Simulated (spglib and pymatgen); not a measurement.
## LaAgO2 structure problem

Space group P6₃/mmc (No. 194); a = 3.816 Å, b = 3.816 Å, c = 12.281 Å, α = 90.00°, β = 90.00°, γ = 120.00°

```json
[
 {"atom": "La", "site": "2a", "symmetry": "-3m.", "x": "0.0000", "y": "0.0000", "z": "0.0000"},
 {"atom": "Ag", "site": "2c", "symmetry": "-6m2", "x": "0.3333", "y": "0.6667", "z": "0.2500"},
 {"atom": "O", "site": "4f", "symmetry": "3m.", "x": "0.3333", "y": "0.6667", "z": "0.0842"}
]
```

Problem. List the spots of the zero-order Laue zone for the beam along [001].

Solution. one of each Friedel pair, out to 0.80 1/Å (kinematic intensities, thin crystal, no double diffraction; above 0.5 % of the strongest):

| hkl | g (1/Å) | d (Å) | I (%) |
|---|---|---|---|
| 100 | 0.303 | 3.305 | 12 |
| 1 -1 0 | 0.303 | 3.305 | 12 |
| 010 | 0.303 | 3.305 | 12 |
| 2 -1 0 | 0.524 | 1.908 | 100 |
| 110 | 0.524 | 1.908 | 100 |
| 1 -2 0 | 0.524 | 1.908 | 100 |
| 200 | 0.605 | 1.653 | 2.0 |
| 2 -2 0 | 0.605 | 1.653 | 2.0 |
| 020 | 0.605 | 1.653 | 2.0 |
| 3 -1 0 | 0.800 | 1.249 | 1.0 |
| 3 -2 0 | 0.800 | 1.249 | 1.0 |
| 210 | 0.800 | 1.249 | 1.0 |
| 2 -3 0 | 0.800 | 1.249 | 1.0 |
| 120 | 0.800 | 1.249 | 1.0 |
| 1 -3 0 | 0.800 | 1.249 | 1.0 |

Coordinates from mp-754535 of the Materials Project (computed, not measured). (spglib and pymatgen; tolerance 0.01 Å.)
